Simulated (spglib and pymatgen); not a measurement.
Pr₂Mn₂Se₂O₃ structure problem

This cell was written in a non-standard basis with a shifted origin.

```cif
data_Mn2O3Pr2Se2
_chemical_formula_sum 'Mn2 O3 Pr2 Se2'
_space_group_name_H-M_alt 'P 1'
_space_group_IT_number 1
_cell_length_a 9.98442
_cell_length_b 11.59661
_cell_length_c 19.52841
_cell_angle_alpha 156.752
_cell_angle_beta 12.056
_cell_angle_gamma 149.427
loop_
_space_group_symop_operation_xyz
  'x, y, z'
loop_
_atom_site_label
_atom_site_type_symbol
_atom_site_fract_x
_atom_site_fract_y
_atom_site_fract_z
_atom_site_occupancy
Mn1 Mn 0.25918 0.60946 0.37246 1
Mn2 Mn 0.75918 0.10946 0.37246 1
O1 O 0.50918 0.35946 0.87246 1
O2 O 0.75918 0.10946 0.87246 1
O3 O 0.00918 0.85946 0.87246 1
Pr1 Pr 0.57010 0.29854 0.25062 1
Pr2 Pr 0.94826 0.92038 0.49430 1
Se1 Se 0.36064 0.50800 0.66954 1
Se2 Se 0.15772 0.71092 0.07538 1
```

Find the space group, the conventional cell and the occupied Wyckoff positions.

Tetragonal, point group 4/mmm, Pearson symbol tI18; the primitive cell holds 9 atoms. Sites, in one of the equivalent choices of origin:

Space group I4/mmm (No. 139); a = b = 4.1709 Å, c = 19.0778 Å, α = β = γ = 90.00°

| atom | site | symmetry | x | y | z |
|---|---|---|---|---|---|
| Pr | 4e | 4mm | 0.0000 | 0.0000 | 0.3109 |
| Mn | 4c | mmm. | 0.0000 | 0.5000 | 0.0000 |
| Se | 4e | 4mm | 0.0000 | 0.0000 | 0.1015 |
| O | 4d | -4m2 | 0.0000 | 0.5000 | 0.2500 |
| O | 2b | 4/mmm | 0.0000 | 0.0000 | 0.5000 |

The structure is the DFT-relaxed one (GGA, GGA+U or r2SCAN) of Materials Project entry mp-1078664. (spglib and pymatgen; tolerance 0.01 Å.)
